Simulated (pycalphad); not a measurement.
**Effect of Cr content in Al-Cr**

Computed with pycalphad from the COST 507 light-alloy database (1999), at 1 atm. The data set is of 1999 and partly superseded. Phase fractions are per mole of atoms.

| alloy | liquidus (°C) | first solid | solidus (°C) | phases at 277 °C |
|---|---|---|---|---|
| Al-0.06Cr (at.%) | 661 | fcc | 661 | fcc 1.00, AL13CR2 under 0.01 |
| Al-0.13Cr (at.%) | 661 | fcc | 661 | fcc 0.99, AL13CR2 0.01 |
| Al-0.25Cr (at.%) | [?] | [?] | 661 | [?] |
| Al-1Cr (at.%) | 775 | AL11CR2 | 662 | fcc 0.93, AL13CR2 0.07 |

Q: What belongs in the gaps?

A: 
- Al-0.25Cr (at.%), liquidus (°C): 689
- Al-0.25Cr (at.%), first solid: AL13CR2
- Al-0.25Cr (at.%), phases at 277 °C: fcc 0.98, AL13CR2 0.02

Database names, with the compositions (at.%) that they take in these runs: AL13CR2: Al 87 Cr 13.
